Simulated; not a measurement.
Bond stretch in B₂, triplet.

Methods: CASSCF(6,8)/cc-pVDZ.

The active space was taken from AVAS on the full valence shells. The lowest solution found at each distance is kept, so the active orbitals can change their character along the curve. Natural occupation numbers of the active orbitals:

| R / Å | occupations |
|---|---|
| 1.22 | 1.98 1.53 0.99 0.99 0.45 0.03 0.03 0.01 |
| 1.30 | 1.98 1.57 0.98 0.98 0.41 0.04 0.04 0.01 |
| 1.38 | 1.97 1.60 0.98 0.98 0.38 0.04 0.04 0.01 |
| 1.43 | 1.97 1.62 0.98 0.98 0.36 0.04 0.04 0.01 |
| 1.53 | 1.97 1.65 0.97 0.97 0.32 0.05 0.05 0.02 |
| 1.58 | 1.96 1.66 0.97 0.97 0.31 0.05 0.05 0.02 |
| 1.61 | 1.96 1.67 0.97 0.97 0.30 0.06 0.06 0.02 |
| 1.66 | 1.96 1.69 0.97 0.97 0.28 0.06 0.06 0.02 |
| 1.73 | 1.96 1.70 0.96 0.96 0.26 0.07 0.07 0.02 |
| 1.79 | 1.95 1.72 0.96 0.96 0.24 0.07 0.07 0.02 |
| 1.88 | 1.95 1.74 0.96 0.96 0.22 0.08 0.08 0.03 |

The scan ran from 1.22 to 6.57 Å; beyond the distances shown full CI changes its symmetry label.
